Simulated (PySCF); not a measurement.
Gas-phase reaction: 3 GeHCl + 6 Cl ⇌ GeH3Cl + 2 GeCl4

Computed with PySCF and rigid-rotor harmonic-oscillator thermochemistry at 1 bar. † marks an energy on the PBE0/def2-TZVP geometry and frequencies; other levels use their own. MP2 freezes the core. Open shells (unrestricted): Cl (multiplicity 2, electronic degeneracy 6); the rest are closed-shell singlets. Spin-orbit splitting is ignored; it lowers the true energy and changes the entropy of Cl. Ge: all electrons, no relativistic terms. GeHCl: computed as isolated molecules; such fragments, hydroxides, amides, oligomers or adducts are transient or little studied in the gas. MP2 isn't extrapolated to the basis-set limit; its ΔH°(298 K) is -1944.6 kJ in def2-SVP and -2093.2 kJ in def2-TZVPP. The harmonic model lacks anharmonicity and excited electronic states, which grow with temperature; levels with a mode under 35 cm⁻¹ are left out.

ΔH° and ΔS° at 298 K: MP2/def2-SVP† -1945 kJ, -841 J/K; PBE/def2-TZVP† -1955 kJ, -841 J/K; PBE0/def2-SVP† -1957 kJ, -841 J/K; PBE0/def2-TZVP -1967 kJ, -841 J/K; ωB97X-V/def2-TZVP† -2000 kJ, -841 J/K.

Question: With the heat capacities included, give log10 K (1 bar) at 500, 600, 800, 1200, 1400 K from MP2/def2-SVP†, PBE/def2-TZVP†, PBE0/def2-SVP†, PBE0/def2-TZVP, ωB97X-V/def2-TZVP†.

Answer: 
| T (K) | MP2/def2-SVP† | PBE/def2-TZVP† | PBE0/def2-SVP† | PBE0/def2-TZVP | ωB97X-V/def2-TZVP† |
|---|---|---|---|---|---|
| 500 | 159.2 | 160.4 | 160.5 | 161.6 | 165.0 |
| 600 | 125.4 | 126.3 | 126.5 | 127.4 | 130.2 |
| 800 | 83.1 | 83.9 | 83.9 | 84.6 | 86.7 |
| 1200 | 41.0 | 41.5 | 41.5 | 42.0 | 43.4 |
| 1400 | 29.0 | 29.4 | 29.4 | 29.8 | 31.0 |
